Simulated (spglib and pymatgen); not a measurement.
A powder of Er5Sb3 is hexagonal.

Simulated powder pattern, Fe Kα, λ = 1.93735 Å (kinematic, ideal powder, no thermal factors, no anomalous dispersion; the 18 strongest lines at most, above 1 %, up to 2θ = 90°):

```csv
2θ (°),I/Imax (%)
29.26,8.3
36.17,16
39.04,34
39.16,21
43.24,100
44.53,52
44.64,85
57.51,8.2
64.88,23
69.78,14
69.94,26
70.73,9.9
72.73,16
76.76,10
83.87,8.3
84.81,7.1
89.44,16
89.67,7.8
```

**Question.** Index the lines and give the lattice centring and cell parameters.

**Answer.** Centring P, a = 8.8565 Å, b = 8.8565 Å, c = 6.2408 Å, α = 90.00°, β = 90.00°, γ = 120.00°. Lines: 29.26° (2 0 -2 0), 36.17° (0002), 39.04° (2 1 -3 0), 39.16° (1 0 -1 2), 43.24° (2 1 -3 1), 44.53° (3 0 -3 0), 44.64° (1 1 -2 2), 57.51° (3 1 -4 1), 64.88° (2 2 -4 2), 69.78° (3 2 -5 1), 69.94° (2 1 -3 3), 70.73° (4 1 -5 0), 72.73° (4 0 -4 2), 76.76° (0004), 83.87° (4 2 -6 0), 84.81° (3 3 -6 1), 89.44° (5 0 -5 2), 89.67° (2 1 -3 4). The structure behind the pattern has space group P6₃/mcm (No. 193); the lines alone need not fix it.

Coordinates from mp-12960 of the Materials Project (computed, not measured). (spglib and pymatgen; tolerance 0.01 Å.)
